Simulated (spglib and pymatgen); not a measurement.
Simulated powder pattern, Co Kα, λ = 1.79026 Å (kinematic, ideal powder, no thermal factors, no anomalous dispersion; the 14 strongest lines at most, above 1 %, up to 2θ = 90°):

| 2θ (°) | I/Imax (%) |
|---|---|
| 22.22 | 40 |
| 29.76 | 44 |
| 30.54 | 49 |
| 31.82 | 100 |
| 35.36 | 32 |
| 35.40 | 43 |
| 35.53 | 54 |
| 40.75 | 18 |
| 45.36 | 20 |
| 45.53 | 41 |
| 45.70 | 34 |
| 55.03 | 32 |
| 66.48 | 28 |
| 75.47 | 19 |

Question: To which candidate does the pattern belong?
A) TlSnI3, Cmcm (No. 63), a = 4.6103 Å, b = 15.0917 Å, c = 11.7908 Å, α = β = γ = 90.00°
B) TlSn2Br5, I4/mcm (No. 140), a = b = 8.4115 Å, c = 14.6652 Å, α = β = γ = 90.00°
C) Tl2SnS3, C2/m (No. 12), a = 23.6242 Å, b = 3.9153 Å, c = 7.5282 Å, α = γ = 90.00°, β = 93.42°
D) Tl2SnF6, P-3m1 (No. 164), a = b = 6.0064 Å, c = 4.8076 Å, α = β = 90.00°, γ = 120.00°

Answer: A, TlSnI3, Cmcm (No. 63), a = 4.6103 Å, b = 15.0917 Å, c = 11.7908 Å, α = β = γ = 90.00°

Other candidates: Tl2SnF6, DFT-relaxed, Materials Project mp-10401; TlSn2Br5, DFT-relaxed, Materials Project mp-568244; Tl2SnS3, DFT-relaxed, Materials Project mp-542623.

Structure: Materials Project mp-1205533, relaxed with DFT. (spglib and pymatgen; tolerance 0.01 Å.)
